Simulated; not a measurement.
## AlP: one structure

Space group Fm-3m (No. 225); a = 5.0688 Å, b = 5.0688 Å, c = 5.0688 Å, α = 90.00°, β = 90.00°, γ = 90.00°

```
atom  site  symmetry       x       y       z
----  ----  --------  ------  ------  ------
P       4a      m-3m  0.0000  0.0000  0.0000
Al      4b      m-3m  0.5000  0.5000  0.5000
```

Q: List the spots of the zero-order Laue zone for the beam along [011].

A: one of each Friedel pair, out to 0.97 1/Å (kinematic intensities, thin crystal, no double diffraction; above 0.5 % of the strongest):

```
hkl     g (1/Å)  d (Å)  I (%)
------  -------  -----  -----
1 1 -1    0.342  2.926    0.9
1 -1 1    0.342  2.926    0.9
200       0.395  2.534    100
0 2 -2    0.558  1.792     43
2 2 -2    0.683  1.463     24
2 -2 2    0.683  1.463     24
400       0.789  1.267     16
4 2 -2    0.967  1.035    9.2
4 -2 2    0.967  1.035    9.2
```

Relaxed structure: PBE, not spin-polarised, no dispersion term. This is a model phase: the elements were set into a structure type, and it need not exist. Worked out with spglib and pymatgen to 0.01 Å.
